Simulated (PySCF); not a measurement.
Gas-phase reaction: 2 SiCl4 + SiO(OH)2 → SiOCl2 + 2 SiCl3OH

Computed with PySCF and rigid-rotor harmonic-oscillator thermochemistry at 1 bar. † marks an energy on the PBE0/def2-TZVP geometry and frequencies; other levels use their own. CCSD(T) freezes the core. All species are closed-shell singlets. SiO(OH)2, SiOCl2, SiCl3OH: computed as isolated molecules; such fragments, hydroxides, amides, oligomers or adducts are transient or little studied in the gas. CCSD(T) isn't extrapolated to the basis-set limit.

CCSD(T)/def2-TZVPP† gives ΔH°(298 K) = 5 kJ.

**Question.** What do CCSD(T)/def2-SVP†, PBE/def2-SVP, BLYP/def2-TZVP† give?

**Answer.** CCSD(T)/def2-SVP†: 5 kJ; PBE/def2-SVP: -2 kJ; BLYP/def2-TZVP†: 1 kJ. For scale, ΔH°(298 K) is 5 kJ at this level, 10 kJ at ωB97M-V/def2-TZVP†, and runs from -16 to 11 kJ over the 20 levels computed.
